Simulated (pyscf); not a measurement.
**Hydrogen abstraction: H₃C–NH–CH₃ + H atom (H•) → H₃C–N•–CH₃ + hydrogen (H₂)**

Gas phase, doublet surface, charge 0. Bonds broken: N2–H7. Bonds formed: H7–H11. PySCF, gas phase, ωB97X-D3(BJ)/def2-SVP geometries.

Transition state (Å):

```xyz
11

C     -2.1403     0.4163     0.0744
N     -0.9287     0.0498     0.7792
C      0.1540    -0.3128    -0.1127
H     -2.5734    -0.4944    -0.3762
H     -2.8768     0.8269     0.7815
H     -1.9831     1.1474    -0.7437
H     -0.5643     1.0370     1.3999
H     -0.0858    -1.2850    -0.5788
H      0.3261     0.4133    -0.9322
H      1.0871    -0.4324     0.4583
H     -0.2608     1.9502     1.5407
```

One imaginary mode, 1591i cm⁻¹; descent along it reached the two sides named.

```tsv
bond	change	reactant side (Å)	saddle	product side
N2–H7	breaks	1.017	1.222	2.504
H7–H11	forms	2.9	0.973	0.764
```

Electronic energies relative to the separated reactants (eV):

```
level                   barrier  reaction energy  reverse barrier
----------------------  -------  ---------------  ---------------
ωB97X-D3(BJ)/def2-TZVP     0.32            -0.37             0.69
PBE/def2-TZVP              0.02            -0.36             0.38
r²SCAN/def2-TZVP          -0.03            -0.55             0.51
B3LYP-D3(BJ)/def2-TZVP     0.04            -0.52             0.56
PBE0-D3(BJ)/def2-TZVP      0.19            -0.32             0.51
M06-2X/def2-TZVP           0.39            -0.31             0.69
ωB97M-D3(BJ)/def2-TZVP     0.31            -0.35             0.66
HF/def2-TZVP               0.87            -0.49             1.36
```

With ωB97M-D3(BJ)/def2-TZVP energies and thermal terms (ideal gas, 1 atm, RRHO with modes under 100 cm⁻¹ raised to 100, one conformer, R ln 2 for chiral ones without a mode under 150 cm⁻¹), in eV:

```csv
T (K),ΔH‡,ΔG‡,ΔH,ΔG
298,0.19,0.49,-0.46,-0.53
600,0.18,0.80,-0.44,-0.62
900,0.17,1.11,-0.44,-0.71
1200,0.17,1.43,-0.46,-0.80
```

At r²SCAN this geometry lies under the reactants; that is no barrier but a single point on another level's saddle; such a level's own saddle, if it has one, lies nearer that side and is low. H₃C–NH–CH₃ lies 0.34 eV over its isomer H₃C–CH₂–NH₂ (electronic energy, ωB97M-D3(BJ)/def2-TZVP). H₃C–N•–CH₃ lies 0.44 eV over its isomer H₃C–CH•–NH₂ (electronic energy, ωB97M-D3(BJ)/def2-TZVP). This is the saddle that the search found; another between the same sides may lie lower. The angle at the transferred H is 158°.
